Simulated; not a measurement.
## A self-consistent single point of TiBiO₃ (P1, 10 atoms in the cell) with the unnamed code

Computed with PBEsol, default PAW files made with PBE (plane waves; the unnamed code).

Input as run:

Input for the unnamed code:
```yaml
crystal:
  lattice:
    - [5.740207, 0.000000, 0.000000]
    - [-2.870104, 4.971165, 0.000000]
    - [0.000000, 0.000000, 4.904156]
  atoms:
    - { symbol: Bi, position_ang: [0.103168, 3.304930, 3.581186] }
    - { symbol: Bi, position_ang: [2.787304, 1.616270, 1.218124] }
    - { symbol: Ti, position_ang: [-0.026342, -0.018016, 0.033795] }
    - { symbol: Ti, position_ang: [0.000772, 0.005652, 2.380492] }
    - { symbol: O, position_ang: [0.035463, 1.468094, 1.314892] }
    - { symbol: O, position_ang: [1.642950, 4.333722, 1.148539] }
    - { symbol: O, position_ang: [-1.644418, 4.191622, 1.267562] }
    - { symbol: O, position_ang: [2.877106, 3.519843, 3.665734] }
    - { symbol: O, position_ang: [1.177035, 0.677033, 3.803472] }
    - { symbol: O, position_ang: [4.527384, 0.785509, 3.654901] }
basis:
  ecutwfc: 420.0 eV
kpoints:
  mp_grid: { grid: [4, 4, 4], shift: [0.5, 0.5, 0.5] }
hamiltonian:
  xc: pbesol
  pseudopotentials: { kind: paw }
scf:
  occupations: { method: cold, width: 0.1 eV }
output:
  forces: true
  eigenvalues: true
  stress: true
```

Output, abridged:

```
WARN dft: RAYON_NUM_THREADS=1 ignored (pool sized by the plan → 1); use --threads N
Pseudopotentials: kind: paw
Pseudopotential: Bi, paw, valence charge 15
Pseudopotential: Ti, paw, valence charge 12
Pseudopotential: O, paw, valence charge 6
Crystal: 10 atoms, lattice volume = 139.943 Å³
Basis set: ecut = 420 eV, 2777 PW (Γ), exchange–correlation on 80×80×72 points (8 copies of the dense FFT grid, shifted against one another)
Bands: 55, of which v1, the nominal top of the filled ones, is band 45 counted from 1 (44 counted from 0)
Symmetry: 1 space group operations
Space group: P1 (ITA 1), of the structure as read, at distance tolerance 5.2e-5 Å
k-points: 32 of 64 (time reversal used)
PAW frozen core: Bi, regenerated for the run's functional, and the local potential with it
PAW frozen core: Ti, regenerated for the run's functional, and the local potential with it
PAW frozen core: O, regenerated for the run's functional, and the local potential with it
Initial density: superposition of atomic densities (neutral atoms: chi_scale 0, normalization atom), corrected by the library's trained network
Initial wavefunctions: pseudopotential atomic-orbital guess
Eigensolver: davidson
Functional: x = pbesol(κ = 0.804, μ = 0.12345679012345678), c = pbesol(β = 0.046)
SCF iter   1: F=—  HF=-32797.152094 eV  |F-HF|=—  |Δ(HF+E_count)|=         —  Δρ=1.83e-2  dr2=5.66e-1  ethr=1.77e-3  ⟨swp⟩=6.0  Hψ=7118  notcnv=0
all-band conjugate gradients solve this SCF's bands
preconditioner: auto → Kerker (q_TF=auto, 2.535 Å⁻¹)
SCF iter   2: F=—  HF=-32797.059973 eV  |F-HF|=—  |Δ(HF+E_count)|=   9.21e-2  S|Δr|=    0.00e0  Δρ=7.48e-3  dr2=1.48e-1  ethr=6.29e-4  ⟨swp⟩=2.0  Hψ=2239  notcnv=0  defer=96
SCF iter   3: F=—  HF=-32797.031084 eV  |F-HF|=—  |Δ(HF+E_count)|=   2.89e-2  S|Δr|=    0.00e0  Δρ=2.03e-3  dr2=1.98e-2  ethr=1.65e-4  ⟨swp⟩=2.5  Hψ=2178  notcnv=0  defer=96
SCF iter   4: F=—  HF=-32797.026285 eV  |F-HF|=—  |Δ(HF+E_count)|=   4.80e-3  S|Δr|=    0.00e0  Δρ=4.60e-4  dr2=4.23e-4  ethr=2.19e-5  ⟨swp⟩=2.3  Hψ=2134  notcnv=0  defer=96
SCF iter   5: F=—  HF=-32797.026190 eV  |F-HF|=—  |Δ(HF+E_count)|=   9.54e-5  S|Δr|=    0.00e0  Δρ=1.15e-4  dr2=3.23e-5  ethr=4.69e-7  ⟨swp⟩=2.0  Hψ=2388  notcnv=0  defer=96
SCF iter   6: F=—  HF=-32797.026200 eV  |F-HF|=—  |Δ(HF+E_count)|=   1.03e-5  S|Δr|=    0.00e0  Δρ=4.30e-5  dr2=3.80e-6  ethr=3.59e-8  ⟨swp⟩=2.7  Hψ=3020  notcnv=0  defer=96
SCF iter   7: F=—  HF=-32797.026200 eV  |F-HF|=—  |Δ(HF+E_count)|=   8.80e-8  S|Δr|=    0.00e0  Δρ=1.70e-5  dr2=7.65e-7  ethr=4.22e-9  ⟨swp⟩=2.0  Hψ=2272  notcnv=0  defer=96
SCF iter   8: F=—  HF=-32797.026200 eV  |F-HF|=—  |Δ(HF+E_count)|=   5.85e-8  S|Δr|=    0.00e0  Δρ=6.10e-6  dr2=1.10e-7  ethr=8.50e-10  ⟨swp⟩=2.0  Hψ=2159  notcnv=0  defer=96
SCF iter   9: F=-32797.026200 eV  HF=-32797.026200 eV  |F-HF|=4.55e-9  |Δ(HF+E_count)|=   9.79e-9  S|Δr|=    0.00e0  Δρ=1.88e-6  dr2=1.07e-8  ethr=1.11e-10  ⟨swp⟩=9.1  Hψ=6608  notcnv=0
SCF 1 converged in 9 iterations: F = -32797.026200 eV  dr2 = 1.07e-8
SCF converged after 9 iterations
Stability not checked (fill_not_monotonic)
Free energy (F): -32797.026200 eV
Harris-Foulkes:  -32797.026200 eV  (|F-HF|=4.55e-9)
Internal energy: -32797.012449 eV  (E = F + TS)
E sigma→0 (E₀):  -32797.021616 eV
Entropy (-TS):   -0.013751 eV (-1.375 meV/atom)
Fermi energy:    10.992580 eV
Step filling:    the computed levels leave a gap of 0.0001 eV = 0.0 smearing widths
--- Per-component energies (eV) ---
  E_band       = -572.278080
  E_kinetic    = 2209.691907
  E_local      = -7633.165693  (includes V_loc(G=0)·N_el)
  E_nonlocal   = 1429.222298
  E_hartree    = 2822.998701
  E_xc         = -935.868881
  E_vxc        = -1098.190781  (∫ρ·V_xc dr)
  E_paw        = -23974.680021  (= ΣΔE_a)
  E_vpaw       = -1125.850440  (= ΣTr[D̂ρ^β])
  E_aug_tail   = 0.013747  (compensation charges beyond the density's cutoff)
  E_ewald      = -6715.894507
  E_core_change = 0.670001  (= ΣΔE_core)
  E_smearing   = -0.013751  (= −TS)
  E_closure    = 0.000000  (closes the sum)
  Σ components = -32797.026200   (vs F -32797.026200, Δ=0.00e0)
--- Forces (eV/Å), atoms counted from 1 ---
  atom   1  Bi     0.11191807    -0.26072464    -0.11017291
  atom   2  Bi    -0.14946412    -0.00017925    -0.04052815
  atom   3  Ti     0.58773089     0.17978840    -3.90605062
  atom   4  Ti     0.13357978    -0.22774988     4.32380675
  atom   5  O      0.57636343     2.64405598    -0.67621632
  atom   6  O     -4.45322726    -2.17763243     1.66340429
  atom   7  O      2.34720768    -1.15512688    -0.23669576
  atom   8  O     -0.63191372    -2.07308853     0.13343058
  atom   9  O      3.72703434     2.17352698    -1.30175391
  atom  10  O     -2.24923512     0.89712500     0.15077427
  max |Σ_I F_I| component: 6.02e-6 eV/Å
--- Stress (GPa, compression-positive) ---
        8.490857       3.136614      -5.186630
        3.136614       3.927782      -3.460553
       -5.186629      -3.460553      23.819679
  P = ⅓ Tr σ = 12.0794 GPa (120.794 kbar)
  The stress holds the Pulay correction. Without it, at fixed plane waves, as pw.x and ABINIT print it: P = 11.5247 GPa
--- Band table (eV; the first three rows and the last of 32) ---
  k-point 0: bands = ["-46.6843", "-46.3532", "-24.2669", "-23.2977", "-23.1994", "-22.8872", "-22.7721", "-22.3650", "-13.4589", "-13.4496", "-13.4278", "-13.3990", "-13.3934", "-13.3901", "-13.3874", "-13.3468", "-13.3218", "-13.3085", "-8.6780", [...]
  k-point 1: bands = ["-46.6247", "-46.4165", "-23.8407", "-23.2208", "-23.1265", "-23.0024", "-22.8530", "-22.8311", "-13.4600", "-13.4507", "-13.4288", "-13.4024", "-13.3922", "-13.3887", "-13.3830", "-13.3472", "-13.3235", "-13.3071", "-8.2316", [...]
  k-point 2: bands = ["-46.6247", "-46.4165", "-23.8407", "-23.2209", "-23.1265", "-23.0024", "-22.8530", "-22.8311", "-13.4595", "-13.4501", "-13.4287", "-13.4031", "-13.3943", "-13.3876", "-13.3833", "-13.3468", "-13.3232", "-13.3070", "-8.2036", [...]
  k-point 31: bands = ["-46.6843", "-46.3532", "-24.2669", "-23.2978", "-23.1994", "-22.8873", "-22.7722", "-22.3650", "-13.4583", "-13.4478", "-13.4272", "-13.3998", "-13.3952", "-13.3884", "-13.3868", "-13.3465", "-13.3215", "-13.3081", "-8.6070", [...]
```

The run converged in 9 iterations.

The starting cell was generated: these elements placed on a structure prototype, without a prior relaxation; it need not be a known phase or ordering of this composition. Its atoms were displaced at random. Spin-orbit coupling is off. Spin polarisation is off, so a magnetic state, if there is one, cannot be reached. With a pressure of about 12 GPa the cell is away from its equilibrium volume at this level. Forces in this geometry exceed 1 eV/Å. The unnamed code's pressure includes its estimate of the finite-basis (Pulay) stress. Without the estimate this run gives 11.52 GPa.
